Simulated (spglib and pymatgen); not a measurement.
Space group P4/nmm, origin choice 1 (No. 129); a = b = 3.9778 Å, c = 7.5238 Å, α = β = γ = 90.00°

```
atom  site  symmetry       x       y       z
----  ----  --------  ------  ------  ------
Nd      2c       4mm  0.0000  0.5000  0.3256
Mn      2a      -4m2  0.0000  0.0000  0.0000
Si      2c       4mm  0.5000  0.0000  0.1837
```

Problem. List the strongest reflections for Cu Kα1 radiation (λ = 1.54056 Å).

Solution. Simulated powder pattern, Cu Kα1, λ = 1.54056 Å (kinematic, ideal powder, no thermal factors, no anomalous dispersion; the 30 strongest lines at most, above 1 %, up to 2θ = 90°):

| 2θ (°) | d (Å) | I/Imax (%) | hkl |
|---|---|---|---|
| 23.63 | 3.762 | 6.3 | (002) |
| 25.31 | 3.517 | 100 | (101) |
| 31.79 | 2.813 | 38 | (110) |
| 32.74 | 2.733 | 99 | (102) |
| 34.00 | 2.635 | 57 | (111) |
| 35.77 | 2.508 | 30 | (003) |
| 39.99 | 2.253 | 75 | (112) |
| 45.57 | 1.989 | 53 | (200) |
| 48.60 | 1.872 | 6.3 | (113) |
| 51.96 | 1.758 | 3.2 | (202) |
| 52.84 | 1.731 | 27 | (211) |
| 53.87 | 1.700 | 33 | (104) |
| 57.24 | 1.608 | 39 | (212) |
| 59.03 | 1.564 | 9.8 | (114) |
| 59.25 | 1.558 | 26 | (203) |
| 66.36 | 1.407 | 5.3 | (105) |
| 66.42 | 1.406 | 16 | (220) |
| 70.98 | 1.327 | 8.7 | (115) |
| 72.30 | 1.306 | 5.3 | (301) |
| 73.17 | 1.292 | 27 | (214) |
| 75.52 | 1.258 | 6.6 | (310) |
| 75.80 | 1.254 | 5.0 | (006) |
| 76.04 | 1.251 | 8.4 | (302) |
| 76.76 | 1.241 | 9.6 | (311) |
| 77.80 | 1.227 | 12 | (223) |
| 80.43 | 1.193 | 18 | (312) |
| 84.21 | 1.149 | 5.6 | (215) |
| 84.53 | 1.145 | 4.2 | (116) |
| 86.48 | 1.124 | 2.9 | (313) |
| 89.77 | 1.092 | 6.5 | (321) |

The structure is the DFT-relaxed one (GGA, GGA+U or r2SCAN) of Materials Project entry mp-22256. (spglib and pymatgen; tolerance 0.01 Å.)
